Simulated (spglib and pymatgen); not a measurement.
K3Ta2AsSe11 in Cc

```cif
data_As4K12Se44Ta8
_chemical_formula_sum 'K12 Ta8 As4 Se44'
_space_group_name_H-M_alt 'Cc'
_space_group_IT_number 9
_space_group_name_Hall 'C -2yc'
_cell_length_a 15.22612
_cell_length_b 13.29119
_cell_length_c 10.10024
_cell_angle_alpha 90.000
_cell_angle_beta 99.863
_cell_angle_gamma 90.000
loop_
_atom_site_label
_atom_site_type_symbol
_atom_site_symmetry_multiplicity
_atom_site_Wyckoff_symbol
_atom_site_fract_x
_atom_site_fract_y
_atom_site_fract_z
_atom_site_occupancy
K1 K 4 a 0.23300 0.43270 0.08280 1
K2 K 4 a 0.35160 0.08140 0.83450 1
K3 K 4 a 0.47740 0.57670 0.24690 1
Ta1 Ta 4 a 0.11790 0.70820 0.16940 1
Ta2 Ta 4 a 0.43360 0.27310 0.35400 1
As1 As 4 a 0.19780 0.15130 0.40190 1
Se1 Se 4 a 0.35370 0.15240 0.50700 1
Se2 Se 4 a 0.06420 0.24880 0.06220 1
Se3 Se 4 a 0.04130 0.59800 0.33210 1
Se4 Se 4 a 0.36290 0.42200 0.41110 1
Se5 Se 4 a 0.12760 0.31320 0.41240 1
Se6 Se 4 a 0.26900 0.67130 0.25480 1
Se7 Se 4 a 0.10140 0.15780 0.87280 1
Se8 Se 4 a 0.03390 0.53960 0.10670 1
Se9 Se 4 a 0.13010 0.09580 0.59610 1
Se10 Se 4 a 0.44040 0.29860 0.09680 1
Se11 Se 4 a 0.32490 0.19160 0.15660 1
```

Problem. How many optical modes are there at Γ, of which symmetry, and which show in IR and Raman spectra?

Solution. Point group m, 34 atoms in the primitive cell, 102 modes. Γ = 51A' + 51A''. Acoustic: 2A' + A''. IR active: 49A' + 50A''. Raman active: 49A' + 50A''. Silent: none. (Labels as in phonopy's character tables, standard setting.)

Coordinates from mp-683905 of the Materials Project (computed, not measured). Worked out with spglib and pymatgen to 0.01 Å.
